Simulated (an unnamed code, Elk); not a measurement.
## InF (model structure): optical spectrum from first principles

Aim: the dielectric function of InF (model structure), and the optical constants that follow from it. The cell was made here by substitution or stacking, whether or not such a phase is known. It was built so: All Tl replaced by In in the I4/mmm structure of TlF. The cell is first relaxed with the unnamed code.

Main program and level: Elk 11.2.3 (patched build); DFT, PBEsol, all-electron APW+lo, Dirac cores, scalar-relativistic bands, independent-particle optical response without local fields.

**1. The starting structure**

The structure is tetragonal, space group I4/mmm (No. 139). Conventional cell: a = 3.753 Å, b = 3.753 Å, c = 6.038 Å, α = 90.00°, β = 90.00°, γ = 90.00°. Nearest to In lie 4 F at 2.65 Å. Nearest to F lie 4 In at 2.65 Å. All Tl replaced by In in the I4/mmm structure of TlF. Farther neighbours and most contacts between anions are not listed.

**2. Relaxation**

Spectra hang on bond lengths, so the cell is first brought to its minimum.

This step: DFT, PBEsol, plane-wave PAW, default files, scalar-relativistic, relaxation (unnamed code).

input.yaml reads:

```yaml
crystal:
  lattice:
    - [-1.87657723, 1.87657723, 3.01909901]
    - [1.87657723, -1.87657723, 3.01909901]
    - [1.87657723, 1.87657723, -3.01909901]
  atoms:
    - { symbol: In, position: [0.0, 0.0, 0.0] }
    - { symbol: F, position: [0.5, 0.5, 0.0] }
kpoints:
  mp_grid: { grid: [8, 8, 8] }
scf:
  occupations: { method: fermi_dirac, width: 0.05 }
hamiltonian:
  xc: pbesol
output:
  forces: true
  stress: true
relax:
  f_tol: 0.02
  max_steps: 50
  cell: {}
```

On the command line:

```bash
> dft run input.yaml --threads 2 --pin off --max-ram 5120MiB --backend cpu --events-out ev --progress --plain --runs-dir out
```

Numbers of over 12 decimals in the logs are rounded to 6 here.

The program printed:

```text
Engine: dft, aarch64-unknown-linux-gnu
Pseudopotentials: kind: paw
Pseudopotential: In, paw, valence charge 13, recommended cutoff 420 eV (normal), In.paw
Pseudopotential: F, paw, valence charge 7, recommended cutoff 420 eV (normal), F.paw
Functional definition: PBEsol
  exchange = pbesol_x
  correlation = pbesol_c
Crystal: 2 atoms, lattice volume = 42.528 Å³
Basis set: ecut = 420 eV, 815 PW (Γ), exchange–correlation on 54×54×54 points (8 copies of the dense FFT grid, shifted against one another)
Bands: 14, of which v1, the nominal top of the filled ones, is band 10 counted from 1 (9 counted from 0)
Symmetry: 16 space group operations
Space group: I4/mmm (ITA 139), of the structure as read, at distance tolerance 3.5e-5 Å
k-points: 59 of 512
Non-local potential: In, projectors of the file, l = 0: 2, l = 1: 2, l = 2: 2, l = 3: 2
Non-local potential: F, projectors of the file, l = 0: 2, l = 1: 2, l = 2: 1
PAW form: soft (Blöchl's): semilocal exchange-correlation on the pseudo side does not see the compensation charge
PAW frozen core: In, regenerated for the run's functional, and the local potential with it (the file was generated under x = pbe(κ = 0.804, μ = 0.219515), c = pbe(β = 0.066725))
PAW frozen core: F, regenerated for the run's functional, and the local potential with it (the file was generated under x = pbe(κ = 0.804, μ = 0.219515), c = pbe(β = 0.066725))
PAW one-centre angular grid: In, 590 points (default); XC on 64 Gauss nodes
PAW one-centre angular grid: F, 110 points (default); XC on 64 Gauss nodes
Initial density: superposition of atomic densities (neutral atoms: chi_scale 0, normalization atom), corrected by the library's trained network
Initial wavefunctions: pseudopotential atomic-orbital guess
Functional: x = pbesol(κ = 0.804, μ = 0.123457), c = pbesol(β = 0.046)
SCF iter   1: F=—  HF=-6325.927414 eV  |F-HF|=—  |Δ(HF+E_count)|=         —  Δρ=1.17e-2  dr2=4.09e-2  ethr=1.77e-3  ⟨swp⟩=5.8  Hψ=4488  notcnv=0
preconditioner: auto → none  [insulator: Δε(μ)=0.749 eV  Ē_g=16.318 eV  σ=0.050 eV  W_gap=1.00  n_scr=14 (ndim 8)  ℏωp=25.5 eV  f_vac=0.012  D(μ)=0.00/eV (n_scr^D=0)  ε∞_Penn≈3.4]
SCF iter   2: F=—  HF=-6325.923721 eV  |F-HF|=—  |Δ(HF+E_count)|=   3.69e-3  Δρ=1.00e-2  dr2=3.04e-2  ethr=2.05e-4  ⟨swp⟩=2.0  Hψ=2116  notcnv=0
SCF iter   3: F=—  HF=-6325.916159 eV  |F-HF|=—  |Δ(HF+E_count)|=   7.56e-3  Δρ=6.96e-4  dr2=1.16e-4  ethr=1.52e-4  ⟨swp⟩=2.0  Hψ=1318  notcnv=0
SCF iter   4: F=—  HF=-6325.916159 eV  |F-HF|=—  |Δ(HF+E_count)|=   7.57e-8  Δρ=2.28e-4  dr2=7.10e-6  ethr=5.81e-7  ⟨swp⟩=2.0  Hψ=1386  notcnv=0
SCF iter   5: F=—  HF=-6325.916166 eV  |F-HF|=—  |Δ(HF+E_count)|=   7.08e-6  Δρ=1.22e-4  dr2=4.85e-6  ethr=3.55e-8  ⟨swp⟩=2.0  Hψ=1357  notcnv=0
SCF iter   6: F=—  HF=-6325.916164 eV  |F-HF|=—  |Δ(HF+E_count)|=   1.96e-6  Δρ=4.05e-5  dr2=5.27e-7  ethr=2.42e-8  ⟨swp⟩=2.0  Hψ=1132  notcnv=0
SCF iter   7: F=-6325.916164 eV  HF=-6325.916164 eV  |F-HF|=9.83e-9  |Δ(HF+E_count)|=   2.17e-7  Δρ=5.51e-6  dr2=9.21e-9  ethr=5.00e-10  ⟨swp⟩=4.0  Hψ=2726  notcnv=0
SCF 1 converged in 7 iterations: F = -6325.916164 eV  dr2 = 9.21e-9
  greatest PAW one-centre occupation: 0.986 electrons in one spin orbital (limit 2), on the In atom at site 0 (counted from 0), in its partial waves of l = 2
relax step   1: F+E_penalty+E_count = -6325.91616390 eV  Δ(F+E_penalty+E_count) = +0.000e0 eV  max|allowed force component| = 1.892e-28 eV/Å  Δτ_max = 0.0000 Å  P = -1.133 GPa  Ω = 42.528 Å³  (7 SCF iters, dr2 threshold 1.00e-7 eV, accepted)
Crystal: 2 atoms, lattice volume = 40.261 Å³
Basis set: ecut = 420 eV, 797 PW (Γ), exchange–correlation on 54×54×54 points (8 copies of the dense FFT grid, shifted against one another)
Initial density: handed on by an earlier stage of this run
Initial wavefunctions: those handed on with the density
iter 1 solved again at ethr=1.32e-4 eV; its pass at ethr=3.10e-3 eV (dr2=2.64e-2 eV) is discarded
SCF iter   1: F=—  HF=-6325.945363 eV  |F-HF|=—  |Δ(HF+E_count)|=         —  Δρ=7.61e-3  dr2=2.64e-2  ethr=1.32e-4  ⟨swp⟩=1.0  Hψ=5793  notcnv=0
preconditioner: auto → none  [insulator: Δε(μ)=0.583 eV  Ē_g=16.629 eV  σ=0.050 eV  W_gap=0.99  n_scr=14 (ndim 8)  ℏωp=26.2 eV  f_vac=0.003  D(μ)=0.00/eV (n_scr^D=0)  ε∞_Penn≈3.5]
SCF iter   2: F=—  HF=-6325.938930 eV  |F-HF|=—  |Δ(HF+E_count)|=   6.43e-3  Δρ=2.13e-3  dr2=2.32e-3  ethr=1.32e-4  ⟨swp⟩=2.4  Hψ=1225  notcnv=0
SCF iter   3: F=—  HF=-6325.938136 eV  |F-HF|=—  |Δ(HF+E_count)|=   7.94e-4  Δρ=4.07e-4  dr2=7.35e-5  ethr=1.16e-5  ⟨swp⟩=1.4  Hψ=873  notcnv=0
SCF iter   4: F=—  HF=-6325.938113 eV  |F-HF|=—  |Δ(HF+E_count)|=   2.31e-5  Δρ=6.65e-5  dr2=1.35e-6  ethr=3.68e-7  ⟨swp⟩=2.6  Hψ=1229  notcnv=0
iter 5 did not close the SCF: its close was put off for the readings that it lacked (scf_convergence_deferred on its scf_iter line)
SCF iter   5: F=-6325.938113 eV  HF=-6325.938113 eV  |F-HF|=1.99e-8  |Δ(HF+E_count)|=   4.51e-7  Δρ=1.52e-5  dr2=3.97e-8  ethr=6.76e-9  ⟨swp⟩=2.0  Hψ=1323  notcnv=0
SCF iter   6: F=-6325.938113 eV  HF=-6325.938113 eV  |F-HF|=2.95e-9  |Δ(HF+E_count)|=   2.55e-8  Δρ=3.60e-6  dr2=2.97e-9  ethr=1.99e-10  ⟨swp⟩=2.0  Hψ=2688  notcnv=0
SCF 2 converged in 6 iterations: F = -6325.938113 eV  dr2 = 2.97e-9
relax step   2: F+E_penalty+E_count = -6325.93811280 eV  Δ(F+E_penalty+E_count) = -2.195e-2 eV  max|allowed force component| = 9.516e-30 eV/Å  Δτ_max = 0.0000 Å  P = +0.532 GPa  Ω = 40.261 Å³  energy of the carried Pulay correction = +4.946e-3 eV  (6 SCF iters, dr2 threshold 2.00e-7 eV, accepted)
Crystal: 2 atoms, lattice volume = 39.337 Å³
Basis set: ecut = 420 eV, 757 PW (Γ), exchange–correlation on 54×54×54 points (8 copies of the dense FFT grid, shifted against one another)
iter 1 solved again at ethr=3.30e-5 eV; its pass at ethr=3.10e-3 eV (dr2=6.60e-3 eV) is discarded
SCF iter   1: F=—  HF=-6325.953098 eV  |F-HF|=—  |Δ(HF+E_count)|=         —  Δρ=4.64e-3  dr2=6.59e-3  ethr=3.30e-5  ⟨swp⟩=2.5  Hψ=6171  notcnv=0
preconditioner: auto → none  [insulator: Δε(μ)=0.560 eV  Ē_g=16.720 eV  σ=0.050 eV  W_gap=0.99  n_scr=14 (ndim 8)  ℏωp=26.5 eV  f_vac=0.000  D(μ)=0.00/eV (n_scr^D=0)  ε∞_Penn≈3.5]
SCF iter   2: F=—  HF=-6325.951379 eV  |F-HF|=—  |Δ(HF+E_count)|=   1.72e-3  Δρ=1.57e-3  dr2=6.40e-4  ethr=3.29e-5  ⟨swp⟩=2.3  Hψ=1102  notcnv=0
SCF iter   3: F=—  HF=-6325.951149 eV  |F-HF|=—  |Δ(HF+E_count)|=   2.30e-4  Δρ=2.54e-4  dr2=1.76e-5  ethr=3.20e-6  ⟨swp⟩=1.8  Hψ=1055  notcnv=0
SCF iter   4: F=—  HF=-6325.951145 eV  |F-HF|=—  |Δ(HF+E_count)|=   4.08e-6  Δρ=4.85e-5  dr2=4.81e-7  ethr=8.82e-8  ⟨swp⟩=2.1  Hψ=1328  notcnv=0
iter 5 did not close the SCF: its close was put off for the readings that it lacked (scf_convergence_deferred on its scf_iter line)
SCF iter   5: F=-6325.951145 eV  HF=-6325.951145 eV  |F-HF|=1.82e-8  |Δ(HF+E_count)|=   1.10e-7  Δρ=1.46e-5  dr2=2.05e-8  ethr=2.41e-9  ⟨swp⟩=2.0  Hψ=1277  notcnv=0
SCF iter   6: F=-6325.951145 eV  HF=-6325.951145 eV  |F-HF|=4.17e-10  |Δ(HF+E_count)|=   2.01e-8  Δρ=1.55e-6  dr2=4.49e-10  ethr=1.03e-10  ⟨swp⟩=2.0  Hψ=2708  notcnv=0
SCF 3 converged in 6 iterations: F = -6325.951145 eV  dr2 = 4.49e-10
relax step   3: F+E_penalty+E_count = -6325.95114526 eV  Δ(F+E_penalty+E_count) = -1.303e-2 eV  max|allowed force component| = 1.745e-28 eV/Å  Δτ_max = 0.0000 Å  P = +0.937 GPa  Ω = 39.337 Å³  energy of the carried Pulay correction = +7.021e-3 eV  (6 SCF iters, dr2 threshold 2.00e-7 eV, accepted)
[...]
relax step   4: F+E_penalty+E_count = -6325.95205157 eV  Δ(F+E_penalty+E_count) = -9.063e-4 eV  max|allowed force component| = 2.915e-29 eV/Å  Δτ_max = 0.0000 Å  P = +0.026 GPa  Ω = 40.116 Å³  energy of the carried Pulay correction = +5.245e-3 eV  (6 SCF iters, dr2 threshold 2.00e-7 eV, accepted)
[...]
relax step   5: F+E_penalty+E_count = -6325.95209303 eV  Δ(F+E_penalty+E_count) = -4.146e-5 eV  max|allowed force component| = 1.183e-30 eV/Å  Δτ_max = 0.0000 Å  P = -0.003 GPa  Ω = 40.125 Å³  energy of the carried Pulay correction = +5.222e-3 eV  (6 SCF iters, dr2 threshold 1.44e-8 eV, accepted)
[...]
relax step   6: F+E_penalty+E_count = -6325.95129491 eV  Δ(F+E_penalty+E_count) = +7.981e-4 eV  max|allowed force component| = 2.564e-29 eV/Å  Δτ_max = 0.0000 Å  P = -0.062 GPa  Ω = 40.125 Å³  stress off target by 2.94e-1 GPa  SCF on the basis re-selected at this cell (its energy is not comparable with the rows above)  (6 SCF iters)
[...]
relax step   7: F+E_penalty+E_count = -6325.95190462 eV  Δ(F+E_penalty+E_count) = -6.097e-4 eV  max|allowed force component| = 1.738e-28 eV/Å  Δτ_max = 0.0000 Å  P = +0.052 GPa  Ω = 40.006 Å³  energy of the carried Pulay correction = +2.786e-4 eV  (6 SCF iters, dr2 threshold 2.00e-7 eV, accepted)
[...]
relax step   8: F+E_penalty+E_count = -6325.95181529 eV  Δ(F+E_penalty+E_count) = +8.933e-5 eV  max|allowed force component| = 2.406e-29 eV/Å  Δτ_max = 0.0000 Å  P = +0.003 GPa  Ω = 40.051 Å³  energy of the carried Pulay correction = +1.743e-4 eV  (6 SCF iters, dr2 threshold 1.89e-8 eV, accepted)
iter 1 solved again at ethr=1.70e-7 eV; its pass at ethr=3.10e-3 eV (dr2=3.41e-5 eV) is discarded
SCF iter   1: F=—  HF=-6325.951701 eV  |F-HF|=—  |Δ(HF+E_count)|=         —  Δρ=5.74e-5  dr2=1.60e-7  ethr=1.70e-7  ⟨swp⟩=2.8  Hψ=6514  notcnv=0
preconditioner: auto → none  [insulator: Δε(μ)=0.680 eV  Ē_g=16.641 eV  σ=0.050 eV  W_gap=1.00  n_scr=14 (ndim 8)  ℏωp=26.2 eV  f_vac=0.003  D(μ)=0.00/eV (n_scr^D=0)  ε∞_Penn≈3.5]
SCF iter   2: F=—  HF=-6325.951699 eV  |F-HF|=—  |Δ(HF+E_count)|=   1.43e-6  Δρ=2.73e-5  dr2=3.32e-8  ethr=8.01e-10  ⟨swp⟩=2.9  Hψ=1475  notcnv=0
SCF iter   3: F=—  HF=-6325.951699 eV  |F-HF|=—  |Δ(HF+E_count)|=   1.59e-7  Δρ=2.10e-6  dr2=6.82e-10  ethr=1.66e-10  ⟨swp⟩=2.0  Hψ=1412  notcnv=0
SCF iter   4: F=—  HF=-6325.951699 eV  |F-HF|=—  |Δ(HF+E_count)|=  2.92e-10  Δρ=6.04e-7  dr2=2.77e-11  ethr=3.41e-12  ⟨swp⟩=2.0  Hψ=1348  notcnv=0
iter 5 did not close the SCF: its close was put off for the readings that it lacked (scf_convergence_deferred on its scf_iter line)
SCF iter   5: F=-6325.951699 eV  HF=-6325.951699 eV  |F-HF|=3.64e-12  |Δ(HF+E_count)|=  8.00e-11  Δρ=1.22e-7  dr2=1.22e-12  ethr=1.00e-12  ⟨swp⟩=1.0  Hψ=826  notcnv=0
SCF iter   6: F=-6325.951699 eV  HF=-6325.951699 eV  |F-HF|=0.00e0  |Δ(HF+E_count)|=  7.28e-12  Δρ=1.28e-8  dr2=3.17e-14  ethr=1.00e-12  ⟨swp⟩=3.9  Hψ=3141  notcnv=0
SCF 9 converged in 6 iterations: F = -6325.951699 eV  dr2 = 3.17e-14
relax step   9: F+E_penalty+E_count = -6325.95169927 eV  Δ(F+E_penalty+E_count) = +1.160e-4 eV  max|allowed force component| = 1.144e-29 eV/Å  Δτ_max = 0.0000 Å  P = -0.002 GPa  Ω = 40.051 Å³  stress off target by 3.67e-2 GPa  SCF on the basis re-selected at this cell (its energy is not comparable with the rows above)  (6 SCF iters)
basis re-selected at this cell: Δ(F+E_penalty+E_count) = +1.160e-4 eV, ΔP = -0.005 GPa vs the last step (what re-selecting the basis moved, of the pressure what is left beyond the Pulay correction that the steps carried, after the strain that the cell walked since its last selection, with what the two solves' SCF thresholds leave and, on support functions, any second-order correction that the steps lacked; it is no m [...]
SCF converged after 6 iterations
Free energy (F): -6325.951699 eV
Harris-Foulkes:  -6325.951699 eV  (|F-HF|=0.00e0)
Internal energy: -6325.951685 eV  (E = F + TS)
E sigma→0 (E₀):  -6325.951692 eV
Entropy (-TS):   -0.000014 eV (-0.007 meV/atom)
Fermi energy:    6.699796 eV
--- Per-component energies (eV) ---
  E_band       = -81.492042
  E_kinetic    = 444.218924
  E_local      = -1712.134140  (includes V_loc(G=0)·N_el)
  E_nonlocal   = 441.006790
  E_hartree    = 652.806518
  E_xc         = -292.773290
  E_vxc        = -201.560423  (∫ρ·V_xc dr)
  E_paw        = -4271.448900  (= ΣΔE_a)
  E_vpaw       = -358.638247  (= ΣTr[D̂ρ^β])
  E_aug_tail   = 0.002023  (compensation charges beyond the density's cutoff)
  E_ewald      = -1587.907956
  E_core_change = 0.278345  (= ΣΔE_core)
  E_smearing   = -0.000014  (= −TS)
  E_closure    = 0.000000  (closes the sum)
  Σ components = -6325.951699   (vs F -6325.951699, Δ=0.00e0)
--- Forces (eV/Å), atoms counted from 1 ---
  atom   1  In     0.00000000     0.00000000     0.00000000
  atom   2  F      0.00000000    -0.00000000     0.00000000
  max |Σ_I F_I| component: 2.76e-29 eV/Å
--- Stress (GPa, compression-positive) ---
        0.015626       0.000000       0.000000
        0.000000       0.015626       0.000000
        0.000000       0.000000      -0.036724
  P = ⅓ Tr σ = -0.0018 GPa (-0.018 kbar)
--- Relaxed structure (7 steps of the walk, 7 accepted, 2 SCFs on fresh bases) ---
  F+E_penalty+E_count = -6325.95169927 eV   max|allowed force component| = 1.144e-29 eV/Å   (the final SCF, on the basis selected at the relaxed cell)
  cell:  # Å, volume = 40.0511 Å³
    - [-1.918944, 1.918944, 2.719132]
    - [1.918944, -1.918944, 2.719132]
    - [1.918944, 1.918944, -2.719132]
  atoms:
    - { symbol: In, position: [0, 0, 0] }
    - { symbol: F, position: [0.500000, 0.500000, 0] }
```

Run time: 8.5 s. Hardware: 2 threads of Arm Neoverse V2, shared host; peak memory 0.33 GiB; 16 s of CPU time.

Relaxation path:

```
step  energy less that of the first step (eV)  largest force component (eV/Å)  pressure (GPa)  volume (Å³)
   1                                   0.0000                          0.0000           -1.13        42.53
   2                                  -0.0219                          0.0000            0.53        40.26
   3                                  -0.0350                          0.0000            0.94        39.34
   4                                  -0.0359                          0.0000            0.03        40.12
   5                                  -0.0359                          0.0000            0.00        40.13
  6*                                  -0.0351                          0.0000           -0.06        40.13
   7                                  -0.0357                          0.0000            0.05        40.01
   8                                  -0.0357                          0.0000            0.00        40.05
  9*                                  -0.0355                          0.0000            0.00        40.05
```

Relaxation steps marked * repeat the geometry before them on a plane-wave basis chosen anew for their cell, so energy and pressure can jump there.

Forces are held to the 16 operations that the run works with; a distortion that breaks them can't arise in this run.

```
     cell as run  before   after  change
           a (Å)   4.020   3.842  -4.4 %
           b (Å)   4.020   3.842  -4.4 %
           c (Å)   4.020   3.842  -4.4 %
           α (°)  124.34  120.06  -3.4 %
           β (°)  124.34  120.06  -3.4 %
           γ (°)   82.63   89.89  +8.8 %
volume (Å³/atom)   21.26   20.03  -5.8 %
```

The relaxed structure:

```
In F
1.0
    -1.91894    1.91894    2.71913
     1.91894   -1.91894    2.71913
     1.91894    1.91894   -2.71913
In F
1 1
Direct
  0.00000 0.00000 0.00000
  0.50000 0.50000 0.00000
```

The relaxation ends with a pressure of 0.00 GPa.

(Part 1 of 2 ends here.)

[Machine, clock and banner lines and Python warnings are left out of the logs.]

[Logs are printed without paths, hosts, clocks, repeated set-up lines and the standing remarks that a program may print on its own settings, such as how far it seeks lower states.]

[Hosts, paths, dates, database ids (printed as entryN), source tags and the programs' standing remarks are cut or masked in the printed files.]
